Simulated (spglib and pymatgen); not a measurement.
Space group Pnma (No. 62); a = 5.8274 Å, b = 7.8437 Å, c = 5.4054 Å, α = β = γ = 90.00°

```json
[
 {"atom": "Pr", "site": "4c", "symmetry": ".m.", "x": "0.0728", "y": "0.7500", "z": "0.0222"},
 {"atom": "Rh", "site": "4b", "symmetry": "-1", "x": "0.0000", "y": "0.0000", "z": "0.5000"},
 {"atom": "O", "site": "8d", "symmetry": "1", "x": "0.1976", "y": "0.0509", "z": "0.8119"},
 {"atom": "O", "site": "4c", "symmetry": ".m.", "x": "0.0300", "y": "0.2500", "z": "0.3963"}
]
```

Problem. Do the factor-group analysis of the Γ-point phonons.

Solution. Point group mmm, 20 atoms in the primitive cell, 60 modes. Γ = 7Ag + 5B1g + 7B2g + 5B3g + 8Au + 10B1u + 8B2u + 10B3u. Acoustic: B1u + B2u + B3u. IR active: 9B1u + 7B2u + 9B3u. Raman active: 7Ag + 5B1g + 7B2g + 5B3g. Silent: 8Au. (Labels as in phonopy's character tables, standard setting.)

Structure: Materials Project mp-4789, relaxed with DFT. (spglib and pymatgen; tolerance 0.01 Å.)
